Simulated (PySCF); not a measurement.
Gas-phase reaction: 2 BCl₃ + BH + 2 H ⇌ 3 BHCl₂

Computed with PySCF (xtb for GFN2) and rigid-rotor harmonic-oscillator thermochemistry at 1 bar. † marks an energy on the PBE0/def2-TZVP geometry and frequencies; other levels use their own. CCSD(T) freezes the core. 6-31G* has spherical d functions here. Open shells (unrestricted): H (multiplicity 2); the rest are closed-shell singlets. GFN2 has no spin-polarisation term. B3LYP is the form with VWN-RPA correlation. CCSD(T) isn't extrapolated to the basis-set limit; its ΔH°(298 K) is -792.3 kJ in def2-SVP and -809.0 kJ in def2-TZVPP. The harmonic model lacks anharmonicity and excited electronic states, which grow with temperature; levels with a mode under 35 cm⁻¹ are left out.

ΔH° and ΔS° at 298 K: B3LYP/6-31G* -860 kJ, -176 J/K; B3LYP/def2-TZVP† -846 kJ, -176 J/K; CCSD(T)/def2-TZVPP† -809 kJ, -176 J/K; GFN2-xTB -1062 kJ, -181 J/K; HF/6-31G* -725 kJ, -175 J/K; M06-2X/def2-TZVP† -831 kJ, -176 J/K.

With the heat capacities included, give log10 K (1 bar) at 1000, 1200, 1400, 1800, 2000 K from B3LYP/6-31G*, B3LYP/def2-TZVP†, CCSD(T)/def2-TZVPP†, GFN2-xTB, HF/6-31G*, M06-2X/def2-TZVP†.


| T (K) | B3LYP/6-31G* | B3LYP/def2-TZVP† | CCSD(T)/def2-TZVPP† | GFN2-xTB | HF/6-31G* | M06-2X/def2-TZVP† |
|---|---|---|---|---|---|---|
| 1000 | 34.8 | 34.1 | 32.1 | 45.1 | 27.8 | 33.3 |
| 1200 | 27.1 | 26.5 | 24.9 | 35.7 | 21.3 | 25.8 |
| 1400 | 21.6 | 21.1 | 19.7 | 28.9 | 16.6 | 20.5 |
| 1800 | 14.3 | 13.9 | 12.8 | 19.9 | 10.4 | 13.5 |
| 2000 | 11.7 | 11.4 | 10.4 | 16.8 | 8.2 | 11.0 |
